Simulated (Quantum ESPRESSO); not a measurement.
# Quantum ESPRESSO run on LaMg2 (P1, 6 atoms in the cell): self-consistent single point

Method: LDA (PZ), GBRV 1.5 ultrasoft (LDA) pseudopotentials (plane waves; Quantum ESPRESSO).

Input:

```fortran
&control
  calculation = 'scf',
  prefix = 'pwscf',
  outdir = './out',
  pseudo_dir = './',
  tprnfor = .true.,
  tstress = .true.,
/
&system
  ibrav = 0,
  nat = 6,
  ntyp = 2,
  ecutwfc = 40,
  ecutrho = 200,
  occupations = 'smearing',
  smearing = 'gauss',
  degauss = 0.0073499,
/
&electrons
  conv_thr = 1.0d-10,
  mixing_beta = 0.5,
/
ATOMIC_SPECIES
La   138.9055  la_lda_v1.uspp.F.UPF
Mg    24.3050  mg_lda_v1.4.uspp.F.UPF
CELL_PARAMETERS angstrom
   5.1755050000    -2.9045200000     0.0000000000
   5.1755050000     2.9045200000     0.0000000000
  -3.1470050000     0.0000000000     5.6417420000
ATOMIC_POSITIONS angstrom
La    4.4087691883   -2.3743637734    1.4076766882
La    2.8370170494    2.3929962692    4.2660765559
Mg    1.0353742102   -0.5175128510    4.2337098821
Mg    6.0841061933    0.5234061221    1.4352422396
Mg    4.5460245882   -0.5429506372    4.2006944079
Mg    2.7007185951    0.5184277748    1.3818262263
K_POINTS automatic
4 4 3  1 1 1
```

Output, abridged:

```
     G-vector sticks info
     --------------------
     sticks:   dense  smooth     PW     G-vecs:    dense   smooth      PW
     Sum        1713    1369    399                54671    39165    6215

     bravais-lattice index     =            0
     lattice parameter (alat)  =      11.2152  a.u.
     unit-cell volume          =    1144.6347 (a.u.)^3
     number of atoms/cell      =            6
     number of atomic types    =            2
     number of electrons       =        62.00
     number of Kohn-Sham states=           37
     kinetic-energy cutoff     =      40.0000  Ry
     charge density cutoff     =     200.0000  Ry
     scf convergence threshold =      1.0E-10
     mixing beta               =       0.5000
     number of iterations used =            8  plain     mixing
     Exchange-correlation=  SLA  PZ   NOGX NOGC
                           (   1   1   0   0   0   0   0)

     crystal axes: (cart. coord. in units of alat)
               a(1) = (   0.872058  -0.489403   0.000000 )
               a(2) = (   0.872058   0.489403   0.000000 )
               a(3) = (  -0.530261   0.000000   0.950617 )

     reciprocal axes: (cart. coord. in units 2 pi/alat)
               b(1) = (  0.573357 -1.021652  0.319823 )
               b(2) = (  0.573357  1.021652  0.319823 )
               b(3) = ( -0.000000  0.000000  1.051948 )

     ./la_lda_v1.uspp.F.UPF
     Pseudo is Ultrasoft + core correction, Zval = 11.0
     Using radial grid of  995 points,  8 beta functions with:
     Q(r) pseudized with  8 coefficients,  rinner =    1.700   1.700   1.700
                                                       1.700   1.700   1.700
                                                       1.700

     ./mg_lda_v1.4.uspp.F.UPF
     Pseudo is Ultrasoft, Zval = 10.0
     Using radial grid of  821 points,  7 beta functions with:
     Q(r) pseudized with  8 coefficients,  rinner =    1.200   1.200   1.200
                                                       1.200   1.200

     atomic species   valence    mass     pseudopotential
     La               11.00   138.90550     La( 1.00)
     Mg               10.00    24.30500     Mg( 1.00)

     No symmetry found

   Cartesian axes

     site n.     atom                  positions (alat units)
         1        La     tau(   1) = (   0.7428649  -0.4000734   0.2371894  )
         2        La     tau(   2) = (   0.4780292   0.4032129   0.7188216  )
         3        Mg     tau(   3) = (   0.1744576  -0.0871994   0.7133679  )
         4        Mg     tau(   4) = (   1.0251543   0.0881924   0.2418342  )
         5        Mg     tau(   5) = (   0.7659920  -0.0914856   0.7078049  )
         6        Mg     tau(   6) = (   0.4550633   0.0873536   0.2328337  )

     number of k points=    24  Gaussian smearing, width (Ry)=  0.0073
                       cart. coord. in units 2pi/alat
        k(    1) = (   0.1433392   0.0000000   0.2552803), wk =   0.0833333
        k(    2) = (   0.1433392   0.0000000  -0.4460184), wk =   0.0833333
        k(    3) = (   0.1433392   0.0000000  -0.0953691), wk =   0.0833333
   [... 21 lines left out ...]

     Dense  grid:    54671 G-vectors     FFT dimensions: (  54,  54,  60)

     Smooth grid:    39165 G-vectors     FFT dimensions: (  45,  45,  50)

     Initial potential from superposition of free atoms

     starting charge      60.7419, renormalised to      62.0000

     negative rho (up, down):  1.709E-01 0.000E+00

     Self-consistent Calculation

     iteration #  1     ecut=    40.00 Ry     beta= 0.50
     Davidson diagonalization with overlap
     ethr =  1.00E-02,  avg # of iterations =  2.2

     negative rho (up, down):  1.271E-01 0.000E+00

     total energy              =    -704.35133258 Ry
     estimated scf accuracy    <       0.83971089 Ry

     iteration #  2     ecut=    40.00 Ry     beta= 0.50
     Davidson diagonalization with overlap
     ethr =  1.35E-03,  avg # of iterations =  7.0

     negative rho (up, down):  1.312E-01 0.000E+00

     total energy              =    -704.61653014 Ry
     estimated scf accuracy    <       0.44835758 Ry

     iteration #  3     ecut=    40.00 Ry     beta= 0.50
     Davidson diagonalization with overlap
     ethr =  7.23E-04,  avg # of iterations =  2.2

     negative rho (up, down):  1.334E-01 0.000E+00

     total energy              =    -704.65889400 Ry
     estimated scf accuracy    <       0.02847284 Ry

   [... 10 blocks of this kind left out ...]

     iteration # 14     ecut=    40.00 Ry     beta= 0.50
     Davidson diagonalization with overlap
     ethr =  1.47E-11,  avg # of iterations =  5.1

     negative rho (up, down):  1.242E-01 0.000E+00

     total energy              =    -704.67174728 Ry
     estimated scf accuracy    <          2.1E-09 Ry

     iteration # 15     ecut=    40.00 Ry     beta= 0.50
     Davidson diagonalization with overlap
     ethr =  3.37E-12,  avg # of iterations =  4.3

     negative rho (up, down):  1.242E-01 0.000E+00

     End of self-consistent calculation

          k = 0.1433 0.0000 0.2553 (  4884 PWs)   bands (ev):

   -67.6284 -67.6162 -67.6101 -67.6089 -35.0713 -35.0635 -35.0595 -35.0559
   -35.0523 -35.0506 -35.0480 -35.0454 -35.0438 -35.0417 -35.0369 -35.0355
   -25.4814 -25.3168  -9.7216  -9.1290  -9.0963  -9.0830  -8.9301  -8.4288
     2.4831   4.5433   5.6104   6.1339   6.4340   6.7179   7.4396   7.5630
     7.9507   8.1418   8.7600   8.8215   9.1228

          k = 0.1433 0.0000-0.4460 (  4879 PWs)   bands (ev):

   -67.6284 -67.6162 -67.6101 -67.6089 -35.0712 -35.0631 -35.0596 -35.0554
   -35.0525 -35.0491 -35.0483 -35.0462 -35.0445 -35.0420 -35.0369 -35.0354
   -25.4110 -25.3893  -9.3853  -9.3319  -9.0507  -9.0032  -8.8494  -8.8140
     3.0403   3.7267   5.4705   6.1354   6.5045   7.0987   7.4228   7.4643
     8.1681   8.2777   8.5352   8.9898   9.0651

   [... 22 blocks of this kind left out ...]

     the Fermi energy is     7.5169 ev

!    total energy              =    -704.67174728 Ry
     estimated scf accuracy    <          8.1E-11 Ry
     smearing contrib. (-TS)   =      -0.00217074 Ry
     internal energy E=F+TS    =    -704.66957654 Ry

     The total energy is F=E-TS. E is the sum of the following terms:
     one-electron contribution =    -440.09648224 Ry
     hartree contribution      =     220.22600653 Ry
     xc contribution           =    -163.25102570 Ry
     ewald contribution        =    -321.54807512 Ry

     convergence has been achieved in  15 iterations

     negative rho (up, down):  1.242E-01 0.000E+00

     Forces acting on atoms (cartesian axes, Ry/au):

     atom    1 type  1   force =    -0.00215232    0.00235192   -0.00273175
     atom    2 type  1   force =    -0.00603600   -0.00730431   -0.00338681
     atom    3 type  2   force =     0.00389546    0.00231008   -0.00087290
     atom    4 type  2   force =     0.00651031   -0.00239275    0.00027690
     atom    5 type  2   force =     0.00190956    0.00657006    0.00345414
     atom    6 type  2   force =    -0.00412701   -0.00153500    0.00326042

     Total force =     0.016646     Total SCF correction =     0.000015

     negative rho (up, down):  1.242E-01 0.000E+00
          total   stress  (Ry/bohr**3)                   (kbar)     P=      -22.69
  -0.00018843   0.00000184   0.00003953          -27.72        0.27        5.81
   0.00000184  -0.00013608   0.00000016            0.27      -20.02        0.02
   0.00003953   0.00000016  -0.00013817            5.81        0.02      -20.33

   JOB DONE.
```

The run converged in 15 iterations.

The starting cell comes from a database of computed structures (which also holds hypothetical and non-ambient phases and stackings), without a prior relaxation at this level. Its atoms were displaced at random from the sites of space group no. 15.

Cost on one core of a shared machine: roughly 4 min.
